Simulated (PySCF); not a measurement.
Computed properties of Al(AsH2)(Me)(OH) (CH₆AlAsO), SMILES [CH3][Al]([OH])[AsH2]

Al(AsH2)(Me)(OH) (CH6AlAsO), SMILES [CH3][Al]([OH])[AsH2]. Coordinates come from a PBE0-D3(BJ)/def2-SVP optimisation. The structure was generated by enumeration; whether it is a known compound was not checked. Other conformers were not sampled. All values are computed for the isolated molecule unless a solvent is named; none is compared with measurement here.

**Structure.** All 24 harmonic modes at PBE0-D3(BJ)/def2-SVP (PySCF) are real, so it is a minimum. With heavy atoms numbered as in [Al:1]([AsH2:2])([CH3:5])[OH:9], the shortest bond between them is Al1–O9 at 1.709 Å and the longest Al1–As2 at 2.427 Å.

**Vibrations.** The strongest infrared lines (harmonic, unscaled, degenerate partners summed) lie at 523 cm⁻¹ (154 km/mol, H 86 %, O 12 %), 699 cm⁻¹ (144 km/mol, H 54 %, C 22 %, Al 19 %), 876 cm⁻¹ (125 km/mol, O 45 %, Al 44 %, H 10 %). The softest mode is at 25 cm⁻¹ and the zero-point energy is 40.7 kcal/mol.

**Electronic structure.** CAM-B3LYP/def2-TZVP (PySCF) places the frontier levels at -8.14 and 0.52 eV, a gap of 8.66 eV, and gives a dipole moment of 2.27 D and a mean polarisability of 73.1 bohr³. PBE/def2-TZVP (PySCF) at the same geometry gives -5.89 and -1.20 eV, so its gap is 3.97 eV narrower. An orbital gap is neither the optical nor the fundamental gap.

**Excitations.** TDDFT-B3LYP/def2-SVPD (PySCF) has S1 at 5.10 eV (243 nm, f = 0.005, weak); the most intense of the 10 singlets computed lies at 5.34 eV (f = 0.15). T1 (TDA) is at 4.60 eV. TDDFT-PBE/def2-SVPD (PySCF) puts S1 at 4.81 eV. No vertical singlet excitation falls in the visible range (under 3.1 eV).

**NMR.** GIAO shifts at KT2/pcSseg-1 (PySCF) (non-relativistic, atoms alike by connectivity averaged): ¹³C at -1.8 ppm against TMS; ¹H from 0.0 to 3.5 ppm against TMS.
